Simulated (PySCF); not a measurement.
Gas-phase reaction: BH + NH3 = H2BNH2

Method: PySCF energies (xtb for GFN2) plus ideal-gas RRHO corrections (1 bar). † marks an energy on the PBE0/def2-TZVP geometry and frequencies; other levels use their own. MP2 and CCSD(T) freeze the core. All species are closed-shell singlets. B3LYP is the form with VWN-RPA correlation. H2BNH2: computed as isolated molecules; such fragments, hydroxides, amides, oligomers or adducts are transient or little studied in the gas. MP2 isn't extrapolated to the basis-set limit; its ΔH°(298 K) is -525.8 kJ in def2-SVP and -503.7 kJ in def2-TZVPP. CCSD(T) isn't extrapolated to the basis-set limit; its ΔH°(298 K) is -491.7 kJ in def2-SVP and -471.5 kJ in def2-TZVPP. The harmonic model lacks anharmonicity and excited electronic states, which grow with temperature; levels with a mode under 35 cm⁻¹ are left out.

```
level                ΔE electronic, kJ  ΔH°(298 K), kJ  ΔS°(298 K), J/K  ΔG°(1000 K), kJ
-------------------  -----------------  --------------  ---------------  ---------------
B3LYP/def2-TZVP†                  -516            -502             -136             -363
CCSD(T)/def2-SVP†                 -506            -492             -136             -353
CCSD(T)/def2-TZVPP†               -486            -471             -136             -332
GFN2-xTB                          -588            -578             -134             -442
MP2/def2-SVP†                     -540            -526             -136             -387
MP2/def2-TZVPP†                   -518            -504             -136             -365
PBE/def2-SVP                      -557            -543             -136             -405
PBE0/def2-SVP†                    -555            -541             -136             -402
LDA/def2-TZVP†                    -585            -571             -136             -432
ωB97X-V/def2-TZVP†                -517            -503             -136             -364
```
ΔH° is lowest at GFN2-xTB and highest at CCSD(T)/def2-TZVPP†. No reference value is set beside these.
